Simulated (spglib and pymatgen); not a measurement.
# Lu(SiOs)₂ in I4/mmm

Space group I4/mmm (No. 139); a = 4.156 Å, b = 4.156 Å, c = 9.429 Å, α = 90.00°, β = 90.00°, γ = 90.00°

```
atom  site  symmetry       x       y       z
----  ----  --------  ------  ------  ------
Lu      2a     4/mmm  0.0000  0.0000  0.0000
Si      4e       4mm  0.0000  0.0000  0.3719
Os      4d      -4m2  0.0000  0.5000  0.2500
```

Problem. Expand the sites to the full conventional cell.

Solution. 10 atoms, in fractional coordinates:

| atom | x | y | z |
|---|---|---|---|
| Lu | 0.0000 | 0.0000 | 0.0000 |
| Lu | 0.5000 | 0.5000 | 0.5000 |
| Si | 0.0000 | 0.0000 | 0.3719 |
| Si | 0.0000 | 0.0000 | 0.6281 |
| Si | 0.5000 | 0.5000 | 0.1281 |
| Si | 0.5000 | 0.5000 | 0.8719 |
| Os | 0.0000 | 0.5000 | 0.2500 |
| Os | 0.0000 | 0.5000 | 0.7500 |
| Os | 0.5000 | 0.0000 | 0.2500 |
| Os | 0.5000 | 0.0000 | 0.7500 |

Coordinates from mp-12101 of the Materials Project (computed, not measured). Worked out with spglib and pymatgen to 0.01 Å.
